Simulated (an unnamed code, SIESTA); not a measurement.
NaMg₆Cd (P1, 8 atoms in the cell) computed with different codes at matched settings

Self-consistent single point.

```xyz
8
Lattice="5.2429 0.0000 0.0000 0.0000 3.2292 5.5526 0.0000 -3.2292 5.5526" Properties=species:S:1:pos:R:3 pbc="T T T"
Na     0.0590     0.0152     9.1798
Mg     0.1298    -1.5411     6.6131
Mg    -0.0854     1.6997     6.4715
Mg     0.0138    -0.1707     3.7013
Mg     2.6496    -1.5235     4.7144
Mg     2.5755     1.4526     4.6844
Mg     2.6023     0.0519     1.7397
Cd     2.5412     0.0158     7.3163
```

Shared settings, as the unnamed code writes them: kpoints.mp_grid.grid = 3 3 3; magnetization.spin_orbit = true; scf.occupations.method = gaussian; scf.occupations.width = 0.2 eV. Potentials and cutoffs stand in the table.

| code | model | pressure (GPa) | largest force (eV/Å) | cutoff |
|---|---|---|---|---|
| unnamed code | PBEsol with spin-orbit coupling, PAW files made with PBE | -0.38 | 0.535 | default |
| SIESTA | GGA PBEsol with spin-orbit coupling, numerical atomic orbitals DZP, PseudoDojo PBEsol fully relativistic norm-conserving potentials (rewritten from UPF to PSML) | – | 0.780 | grid 350 Ry |

Size of the force on each atom (eV/Å): Sizes of forces hide their directions.

| code | Na1 | Mg2 | Mg3 | Mg4 | Mg5 | Mg6 | Mg7 | Cd8 |
|---|---|---|---|---|---|---|---|---|
| unnamed code | 0.367 | 0.535 | 0.193 | 0.459 | 0.482 | 0.482 | 0.394 | 0.403 |
| SIESTA | 0.452 | 0.780 | 0.371 | 0.644 | 0.765 | 0.735 | 0.594 | 0.656 |

A dash marks a value that a program does not give, or that is left out as unsure.

The spread over the programs that give each value: largest force within 0.245 eV/Å.

SIESTA uses small atom-centred bases, whose incompleteness enters pressures, forces and empty levels differently from a plane-wave cutoff.

The shared mesh is coarse (it stands for a supercell whose shortest vector is 16 Å), so the values are not converged in it.

The starting cell comes from a database of computed structures (which also holds hypothetical and non-ambient phases and stackings), without a prior relaxation at this level. Its atoms were displaced at random from the sites of space group no. 38.

Keys are those of the unnamed code.
